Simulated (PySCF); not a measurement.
Gas-phase reaction: B2H6 + 6 F + 2 NH2 ⇌ 2 BF3.NH3 + 2 H2

Computed with PySCF (xtb for GFN2) and rigid-rotor harmonic-oscillator thermochemistry at 1 bar. † marks an energy on the PBE0/def2-TZVP geometry and frequencies; other levels use their own. CCSD(T) freezes the core. 6-31G* has spherical d functions here. Open shells (unrestricted): F (multiplicity 2, electronic degeneracy 6), NH2 (multiplicity 2); the rest are closed-shell singlets. GFN2 has no spin-polarisation term. Spin-orbit splitting is ignored; it lowers the true energy and changes the entropy of F. B3LYP is the form with VWN-RPA correlation. Adducts (BF3.NH3) have no counterpoise correction, and HF, PBE, BLYP, B3LYP and PBE0 lack dispersion. BF3.NH3: computed as isolated molecules; such fragments, hydroxides, amides, oligomers or adducts are transient or little studied in the gas. CCSD(T) isn't extrapolated to the basis-set limit; its ΔH°(298 K) is -3288.8 kJ in def2-SVP and -3335.9 kJ in def2-TZVPP. The harmonic model lacks anharmonicity and excited electronic states, which grow with temperature; levels with a mode under 35 cm⁻¹ are left out. Internal rotation in BF3.NH3 is treated as a harmonic vibration of one conformer, which makes the entropy rough.

| level | ΔE electronic, kJ | ΔH°(298 K), kJ | ΔS°(298 K), J/K | ΔG°(2500 K), kJ |
|---|---|---|---|---|
| B3LYP/6-31G* | -3407 | -3361 | -719 | -1571 |
| B3LYP/def2-TZVP† | -3360 | -3314 | -722 | -1516 |
| CCSD(T)/def2-SVP† | -3335 | -3289 | -722 | -1490 |
| GFN2-xTB | -3165 | -3132 | -698 | -1407 |
| HF/def2-TZVP† | -2531 | -2485 | -722 | -686 |
| M06-2X/def2-TZVP† | -3490 | -3444 | -722 | -1646 |
| PBE/def2-TZVP† | -3486 | -3440 | -722 | -1641 |
| PBE0/def2-TZVP | -3360 | -3314 | -722 | -1515 |
| r2SCAN/def2-TZVP† | -3411 | -3365 | -722 | -1567 |
| ωB97M-V/def2-TZVP† | -3440 | -3394 | -722 | -1595 |
| ωB97X-V/def2-TZVP† | -3408 | -3362 | -722 | -1564 |
ΔH° is lowest at M06-2X/def2-TZVP† and highest at HF/def2-TZVP†. No reference value is set beside these.
